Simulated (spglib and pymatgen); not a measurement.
Space group Pnma (No. 62); a = 6.192 Å, b = 3.490 Å, c = 7.372 Å, α = 90.00°, β = 90.00°, γ = 90.00°

| atom | site | symmetry | x | y | z |
|---|---|---|---|---|---|
| Ta | 4c | .m. | 0.0329 | 0.2500 | 0.8337 |
| Mn | 4c | .m. | 0.1401 | 0.2500 | 0.4385 |
| P | 4c | .m. | 0.2677 | 0.2500 | 0.1327 |

Decompose the zone-centre vibrations into irreducible representations and say which are IR or Raman active.

Point group mmm, 12 atoms in the primitive cell, 36 modes. Γ = 6Ag + 3B1g + 6B2g + 3B3g + 3Au + 6B1u + 3B2u + 6B3u. Acoustic: B1u + B2u + B3u. IR active: 5B1u + 2B2u + 5B3u. Raman active: 6Ag + 3B1g + 6B2g + 3B3g. Silent: 3Au. (Labels as in phonopy's character tables, standard setting.)

Structure: Materials Project mp-21066, relaxed with DFT. Analysis: spglib and pymatgen, 0.01 Å.
